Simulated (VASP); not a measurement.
# RbAu5: molecular dynamics, part 2 of 3

How do the atoms of RbAu5 move at these temperatures? The start is a cell from a database of measured crystal structures.

VASP 6.6.1, plane waves and PAW; the level of theory is named at each step.

So far. Step 2 (Relax the host): The run ended after 3 ionic steps, 0.001 eV below its first step, once forces and stress met EDIFFG = -0.02.

**3. Molecular dynamics**

This step: molecular dynamics on a force field learned on the fly from PBEsol, most frames from the fitted field; plane waves and PAW (Au, Rb_pv) (VASP 6.6.1).

System of this step: RbAu5. Symmetry: P6/mmm, No. 191, hexagonal system. The conventional cell has a = 5.751 Å, b = 5.751 Å, c = 4.440 Å, α = 90.00°, β = 90.00°, γ = 120.00°. Nearest to Au lie 8 Au at 2.77 to 2.88 Å and 4 Rb at 3.63 Å. Au has 8 Au at 2.77 to 2.88 Å and 4 Rb at 3.63 Å nearest. Au has 9 Au at 2.77 to 3.32 Å and 3 Rb at 3.32 Å nearest. Nearest to Rb lie 18 Au at 3.32 to 3.63 Å. Farther neighbours are not listed.

Few k-points, a looser threshold and, at fixed cell, a modest cutoff make many steps affordable, at some cost in the accuracy of forces and more in that of pressure. The electronic smearing is set to the highest ionic temperature of the stage, and to no less than 300 K.

File INCAR:

```
SYSTEM = RbAu5
PREC = Normal
ENCUT = 220
EDIFF = 1E-04
NELM = 120
ISMEAR = -1
SIGMA = 0.1034
LREAL = Auto
ALGO = VeryFast
GGA = PS
NBANDS = 153
LWAVE = .FALSE.
LCHARG = .FALSE.
NCORE = 4
IBRION = 0
NSW = 1250
POTIM = 2
TEBEG = 1200
TEEND = 1200
ISYM = 0
ISIF = 2
NELMIN = 4
MAXMIX = 40
NBLOCK = 1
RANDOM_SEED = 816116 0 0
NWRITE = 1
MDALGO = 5
CSVR_PERIOD = 20
ML_LMLFF = .TRUE.
ML_MODE = train
```

File POSCAR:

```
RbAu5
1.0
   -8.6270812044      4.9808476557      4.4400806291
    8.6270812044     -4.9808476557      4.4400806291
    2.8756937348      4.9808476557     -4.4400806291
Au Rb
20 4
Direct
    0.5000000000      0.2500000000      0.2500000000
    0.0000000000      0.7500000000      0.2500000000
    0.0000000000      0.2500000000      0.7500000000
    0.5000000000      0.7500000000      0.7500000000
    0.5000000000      0.5000000000      0.5000000000
    0.0000000000      0.0000000000      0.5000000000
    0.0000000000      0.5000000000      0.0000000000
    0.5000000000      0.0000000000      0.0000000000
    0.2500000000      0.5000000000      0.2500000000
    0.7500000000      0.0000000000      0.2500000000
    0.7500000000      0.5000000000      0.7500000000
    0.2500000000      0.0000000000      0.7500000000
    0.1666666666      0.3333333333      0.5000000000
    0.6666666666      0.8333333333      0.5000000000
    0.6666666667      0.3333333334      0.0000000000
    0.1666666667      0.8333333333      0.0000000000
    0.3333333333      0.1666666666      0.5000000000
    0.8333333333      0.6666666666      0.5000000000
    0.8333333333      0.1666666666      0.0000000000
    0.3333333334      0.6666666667      0.0000000000
    0.0000000000      0.0000000000      0.0000000000
    0.5000000000      0.5000000000      0.0000000000
    0.5000000000      0.0000000000      0.5000000000
    0.0000000000      0.5000000000      0.5000000000
```

File KPOINTS:

```
Automatic mesh
0
Gamma
2 2 2
0 0 0
```

The projector-augmented-wave data sets are Au and Rb_pv (PBE family, release 64).

Started as:

```
> mpirun -np 4 vasp_std
```

What it wrote:

```text
[banner, memory and clock lines left out]
running    4 mpi-ranks, on    1 nodes
 distrk:  each k-point on    4 cores,    1 groups
 distr:  one band on    4 cores,    1 groups

 POSCAR found type information on POSCAR AuRb
 POSCAR found :  2 types and      24 ions
 [... a notice as in an earlier step ...]

 LDA part: xc-table for (Slater+PW92), standard interpolation
 Machine learning feature enabled
 Passing communicator to machine learning
 Initializing machine learning...
 - Setting up shared memory
 - Starting setup for ML_MODE = train
 - No ML_AB file present, starting from scratch
 - Set file names and create output files
 - Determine present atom types
 - Setting up force field parameters
 - Estimating memory consumption
 - Allocating main work arrays
 - Preparing memory for new training data
 - Preparing spherical harmonics calculator
 Completed machine learning initialization
 POSCAR, INCAR and KPOINTS ok, starting setup
 FFT: planning ... GRIDC
 FFT: planning ... GRID_SOFT
 FFT: planning ... GRID
 WAVECAR not read
 entering main loop
       N       E                     dE             d eps       ncg     rms          rms(c)
RMM:   1     0.154999911373E+04    0.15500E+04   -0.59110E+04  1224   0.672E+02
RMM:   2     0.425632365392E+03   -0.11244E+04   -0.14219E+04  1224   0.202E+02
RMM:   3     0.715120093579E+02   -0.35412E+03   -0.36431E+03  1224   0.915E+01
RMM:   4    -0.397607324405E+02   -0.11127E+03   -0.91092E+02  1224   0.519E+01
RMM:   5    -0.776518936431E+02   -0.37891E+02   -0.28221E+02  1224   0.258E+01
RMM:   6    -0.903952867108E+02   -0.12743E+02   -0.90055E+01  1224   0.150E+01
RMM:   7    -0.934368580892E+02   -0.30416E+01   -0.26751E+01  1224   0.751E+00
RMM:   8    -0.943697042479E+02   -0.93285E+00   -0.79792E+00  1224   0.416E+00
RMM:   9    -0.946581441580E+02   -0.28844E+00   -0.27438E+00  2517   0.209E+00
RMM:  10    -0.947355725402E+02   -0.77428E-01   -0.75884E-01  2499   0.857E-01
RMM:  11    -0.947475400247E+02   -0.11967E-01   -0.10555E-01  2472   0.413E-01
RMM:  12    -0.947518087201E+02   -0.42687E-02   -0.41905E-02  2323   0.190E-01    0.371E+01
RMM:  13    -0.863566465938E+02    0.83952E+01   -0.26593E+01  4282   0.124E+01    0.209E+01
RMM:  14    -0.860125731712E+02    0.34407E+00   -0.68910E-01  3227   0.186E+00    0.995E+00
RMM:  15    -0.859355244418E+02    0.77049E-01   -0.11211E-01  2483   0.717E-01    0.702E-01
RMM:  16    -0.859311624070E+02    0.43620E-02   -0.14060E-02  2448   0.295E-01    0.244E-01
RMM:  17    -0.859314660093E+02   -0.30360E-03   -0.29542E-03  2448   0.117E-01    0.129E-01
RMM:  18    -0.859313628920E+02    0.10312E-03   -0.61013E-04  2236   0.625E-02    0.327E-02
RMM:  19    -0.859313804009E+02   -0.17509E-04   -0.69140E-05  1414   0.163E-02
      1 T=  1178. E= -.82430506E+02 F= -.85931380E+02 E0= -.85874133E+02  EK= 0.35009E+01 SP= 0.00E+00 SK= 0.00E+00
 bond charge predicted
       N       E                     dE             d eps       ncg     rms          rms(c)
RMM:   1    -0.858481422010E+02    0.83221E-01   -0.76769E+00  2448   0.588E+00    0.493E-01
RMM:   2    -0.859145464497E+02   -0.66404E-01   -0.66591E-01  2449   0.245E+00    0.176E-01
RMM:   3    -0.859249396066E+02   -0.10393E-01   -0.10497E-01  2459   0.741E-01    0.170E-01
RMM:   4    -0.859266139711E+02   -0.16744E-02   -0.18610E-02  2470   0.373E-01    0.178E-01
RMM:   5    -0.859264220470E+02    0.19192E-03   -0.29509E-03  2421   0.131E-01    0.887E-02
RMM:   6    -0.859267010771E+02   -0.27903E-03   -0.21730E-03  2377   0.112E-01    0.138E-01
RMM:   7    -0.859264097343E+02    0.29134E-03   -0.42422E-04  2034   0.451E-02    0.495E-02
RMM:   8    -0.859263964405E+02    0.13294E-04   -0.44002E-04  1916   0.477E-02
      2 T=  1137. E= -.82546999E+02 F= -.85926396E+02 E0= -.85869295E+02  EK= 0.33794E+01 SP= 0.00E+00 SK= 0.00E+00
[... from here on, the cycles between the ionic steps are left out ...]
     21 T=  1023. E= -.81407880E+02 F= -.84449331E+02 E0= -.84389602E+02  EK= 0.30415E+01 SP= 0.00E+00 SK= 0.00E+00
     41 T=   995. E= -.79122813E+02 F= -.82082118E+02 E0= -.82082118E+02  EK= 0.29593E+01 SP= 0.00E+00 SK= 0.00E+00
     61 T=  1013. E= -.78361518E+02 F= -.81373088E+02 E0= -.81373088E+02  EK= 0.30116E+01 SP= 0.00E+00 SK= 0.00E+00
     81 T=  1324. E= -.76766365E+02 F= -.80703880E+02 E0= -.80703880E+02  EK= 0.39375E+01 SP= 0.00E+00 SK= 0.00E+00
    101 T=  1053. E= -.76915956E+02 F= -.80046259E+02 E0= -.80046259E+02  EK= 0.31303E+01 SP= 0.00E+00 SK= 0.00E+00
    121 T=   916. E= -.77230345E+02 F= -.79952745E+02 E0= -.79952745E+02  EK= 0.27224E+01 SP= 0.00E+00 SK= 0.00E+00
    141 T=  1310. E= -.77369147E+02 F= -.81264740E+02 E0= -.81264740E+02  EK= 0.38956E+01 SP= 0.00E+00 SK= 0.00E+00
    161 T=  1213. E= -.77379925E+02 F= -.80985443E+02 E0= -.80985443E+02  EK= 0.36055E+01 SP= 0.00E+00 SK= 0.00E+00
    181 T=  1037. E= -.77627376E+02 F= -.80710667E+02 E0= -.80710667E+02  EK= 0.30833E+01 SP= 0.00E+00 SK= 0.00E+00
    201 T=  1426. E= -.77192785E+02 F= -.81433595E+02 E0= -.81433595E+02  EK= 0.42408E+01 SP= 0.00E+00 SK= 0.00E+00
    221 T=  1216. E= -.79032378E+02 F= -.82648333E+02 E0= -.82648333E+02  EK= 0.36160E+01 SP= 0.00E+00 SK= 0.00E+00
    241 T=  1199. E= -.79566316E+02 F= -.83131582E+02 E0= -.83131582E+02  EK= 0.35653E+01 SP= 0.00E+00 SK= 0.00E+00
    261 T=  1068. E= -.79760939E+02 F= -.82935722E+02 E0= -.82935722E+02  EK= 0.31748E+01 SP= 0.00E+00 SK= 0.00E+00
    281 T=  1335. E= -.78798113E+02 F= -.82768057E+02 E0= -.82768057E+02  EK= 0.39699E+01 SP= 0.00E+00 SK= 0.00E+00
    301 T=  1669. E= -.77236535E+02 F= -.82198966E+02 E0= -.82198966E+02  EK= 0.49624E+01 SP= 0.00E+00 SK= 0.00E+00
    321 T=  1278. E= -.78067999E+02 F= -.81866846E+02 E0= -.81866846E+02  EK= 0.37988E+01 SP= 0.00E+00 SK= 0.00E+00
    341 T=  1486. E= -.78335490E+02 F= -.82752685E+02 E0= -.82752685E+02  EK= 0.44172E+01 SP= 0.00E+00 SK= 0.00E+00
    361 T=  1039. E= -.78512917E+02 F= -.81601308E+02 E0= -.81601308E+02  EK= 0.30884E+01 SP= 0.00E+00 SK= 0.00E+00
    381 T=  1224. E= -.78027309E+02 F= -.81667659E+02 E0= -.81667659E+02  EK= 0.36404E+01 SP= 0.00E+00 SK= 0.00E+00
    401 T=  1596. E= -.76959549E+02 F= -.81705045E+02 E0= -.81705045E+02  EK= 0.47455E+01 SP= 0.00E+00 SK= 0.00E+00
    421 T=  1239. E= -.77134061E+02 F= -.80816535E+02 E0= -.80816535E+02  EK= 0.36825E+01 SP= 0.00E+00 SK= 0.00E+00
    441 T=  1254. E= -.77849267E+02 F= -.81576373E+02 E0= -.81576373E+02  EK= 0.37271E+01 SP= 0.00E+00 SK= 0.00E+00
    461 T=  1330. E= -.78269210E+02 F= -.82223632E+02 E0= -.82223632E+02  EK= 0.39544E+01 SP= 0.00E+00 SK= 0.00E+00
    481 T=  1272. E= -.78488545E+02 F= -.82270126E+02 E0= -.82270126E+02  EK= 0.37816E+01 SP= 0.00E+00 SK= 0.00E+00
    501 T=  1166. E= -.79240210E+02 F= -.82707804E+02 E0= -.82707804E+02  EK= 0.34676E+01 SP= 0.00E+00 SK= 0.00E+00
    521 T=  1037. E= -.80532723E+02 F= -.83615340E+02 E0= -.83615340E+02  EK= 0.30826E+01 SP= 0.00E+00 SK= 0.00E+00
    541 T=  1305. E= -.79275866E+02 F= -.83154998E+02 E0= -.83154998E+02  EK= 0.38791E+01 SP= 0.00E+00 SK= 0.00E+00
    561 T=  1129. E= -.78818483E+02 F= -.82175621E+02 E0= -.82175621E+02  EK= 0.33571E+01 SP= 0.00E+00 SK= 0.00E+00
    581 T=  1082. E= -.79619501E+02 F= -.82837376E+02 E0= -.82837376E+02  EK= 0.32179E+01 SP= 0.00E+00 SK= 0.00E+00
    601 T=  1299. E= -.79357619E+02 F= -.83220051E+02 E0= -.83220051E+02  EK= 0.38624E+01 SP= 0.00E+00 SK= 0.00E+00
    621 T=  1243. E= -.78218465E+02 F= -.81913357E+02 E0= -.81913357E+02  EK= 0.36949E+01 SP= 0.00E+00 SK= 0.00E+00
    641 T=   983. E= -.78178643E+02 F= -.81101663E+02 E0= -.81101663E+02  EK= 0.29230E+01 SP= 0.00E+00 SK= 0.00E+00
    661 T=  1088. E= -.77637120E+02 F= -.80870513E+02 E0= -.80870513E+02  EK= 0.32334E+01 SP= 0.00E+00 SK= 0.00E+00
    681 T=  1186. E= -.77616612E+02 F= -.81143565E+02 E0= -.81143565E+02  EK= 0.35270E+01 SP= 0.00E+00 SK= 0.00E+00
    701 T=  1282. E= -.78066036E+02 F= -.81877056E+02 E0= -.81877056E+02  EK= 0.38110E+01 SP= 0.00E+00 SK= 0.00E+00
    721 T=  1545. E= -.77498998E+02 F= -.82091896E+02 E0= -.82091896E+02  EK= 0.45929E+01 SP= 0.00E+00 SK= 0.00E+00
    741 T=  1130. E= -.79201178E+02 F= -.82562126E+02 E0= -.82562126E+02  EK= 0.33609E+01 SP= 0.00E+00 SK= 0.00E+00
    761 T=  1393. E= -.78549798E+02 F= -.82690620E+02 E0= -.82690620E+02  EK= 0.41408E+01 SP= 0.00E+00 SK= 0.00E+00
    781 T=  1258. E= -.78371135E+02 F= -.82110921E+02 E0= -.82110921E+02  EK= 0.37398E+01 SP= 0.00E+00 SK= 0.00E+00
    801 T=   900. E= -.79798795E+02 F= -.82474730E+02 E0= -.82474730E+02  EK= 0.26759E+01 SP= 0.00E+00 SK= 0.00E+00
    821 T=  1036. E= -.79663904E+02 F= -.82744502E+02 E0= -.82744502E+02  EK= 0.30806E+01 SP= 0.00E+00 SK= 0.00E+00
    841 T=  1479. E= -.78395560E+02 F= -.82791762E+02 E0= -.82791762E+02  EK= 0.43962E+01 SP= 0.00E+00 SK= 0.00E+00
    861 T=  1710. E= -.76296236E+02 F= -.81379195E+02 E0= -.81379195E+02  EK= 0.50830E+01 SP= 0.00E+00 SK= 0.00E+00
    881 T=  1219. E= -.77474852E+02 F= -.81097724E+02 E0= -.81097724E+02  EK= 0.36229E+01 SP= 0.00E+00 SK= 0.00E+00
    901 T=   966. E= -.77686800E+02 F= -.80558116E+02 E0= -.80558116E+02  EK= 0.28713E+01 SP= 0.00E+00 SK= 0.00E+00
    921 T=   969. E= -.78543311E+02 F= -.81424145E+02 E0= -.81424145E+02  EK= 0.28808E+01 SP= 0.00E+00 SK= 0.00E+00
    941 T=  1490. E= -.78475685E+02 F= -.82905040E+02 E0= -.82905040E+02  EK= 0.44294E+01 SP= 0.00E+00 SK= 0.00E+00
    961 T=  1076. E= -.79471000E+02 F= -.82669393E+02 E0= -.82669393E+02  EK= 0.31984E+01 SP= 0.00E+00 SK= 0.00E+00
    981 T=  1241. E= -.79847120E+02 F= -.83537624E+02 E0= -.83537624E+02  EK= 0.36905E+01 SP= 0.00E+00 SK= 0.00E+00
   1002 T=  1140. E= -.80083395E+02 F= -.83471542E+02 E0= -.83471542E+02  EK= 0.33881E+01 SP= 0.00E+00 SK= 0.00E+00
   1022 T=   867. E= -.79673858E+02 F= -.82251418E+02 E0= -.82251418E+02  EK= 0.25776E+01 SP= 0.00E+00 SK= 0.00E+00
   1042 T=  1075. E= -.79421275E+02 F= -.82616881E+02 E0= -.82616881E+02  EK= 0.31956E+01 SP= 0.00E+00 SK= 0.00E+00
   1062 T=  1136. E= -.79439903E+02 F= -.82816706E+02 E0= -.82816706E+02  EK= 0.33768E+01 SP= 0.00E+00 SK= 0.00E+00
   1082 T=   921. E= -.79620330E+02 F= -.82357384E+02 E0= -.82357384E+02  EK= 0.27371E+01 SP= 0.00E+00 SK= 0.00E+00
   1102 T=  1164. E= -.78749876E+02 F= -.82211275E+02 E0= -.82211275E+02  EK= 0.34614E+01 SP= 0.00E+00 SK= 0.00E+00
   1122 T=   898. E= -.79785998E+02 F= -.82456626E+02 E0= -.82456626E+02  EK= 0.26706E+01 SP= 0.00E+00 SK= 0.00E+00
   1142 T=  1220. E= -.79373148E+02 F= -.83000348E+02 E0= -.83000348E+02  EK= 0.36272E+01 SP= 0.00E+00 SK= 0.00E+00
   1162 T=  1073. E= -.79152839E+02 F= -.82344338E+02 E0= -.82344338E+02  EK= 0.31915E+01 SP= 0.00E+00 SK= 0.00E+00
   1182 T=  1113. E= -.79855759E+02 F= -.83163914E+02 E0= -.83163914E+02  EK= 0.33082E+01 SP= 0.00E+00 SK= 0.00E+00
   1202 T=  1012. E= -.80101395E+02 F= -.83108854E+02 E0= -.83108854E+02  EK= 0.30075E+01 SP= 0.00E+00 SK= 0.00E+00
   1222 T=  1046. E= -.79007672E+02 F= -.82118024E+02 E0= -.82118024E+02  EK= 0.31104E+01 SP= 0.00E+00 SK= 0.00E+00
   1242 T=   949. E= -.78737017E+02 F= -.81558615E+02 E0= -.81558615E+02  EK= 0.28216E+01 SP= 0.00E+00 SK= 0.00E+00
   1249 T=  1008. E= -.78616709E+02 F= -.81614694E+02 E0= -.81614694E+02  EK= 0.29980E+01 SP= 0.00E+00 SK= 0.00E+00
   1250 T=  1035. E= -.78554566E+02 F= -.81632945E+02 E0= -.81632945E+02  EK= 0.30784E+01 SP= 0.00E+00 SK= 0.00E+00
```

Wall time 23 min (4 MPI ranks of AMD EPYC 7R43, shared host); peak memory 3.9 GiB.

(Continued in part 3 of 3.)

[Lines on the potential files, build, host, timing and source positions are cut from VASP's logs without a mark.]

[Logs are printed without paths, hosts, clocks, repeated set-up lines and the standing remarks that a program may print on its own settings, such as how far it seeks lower states.]

[Hosts, paths, dates, database ids (printed as entryN), source tags and the programs' standing remarks are cut or masked in the printed files.]

[Runs that stopped without an error message from VASP are left out.]
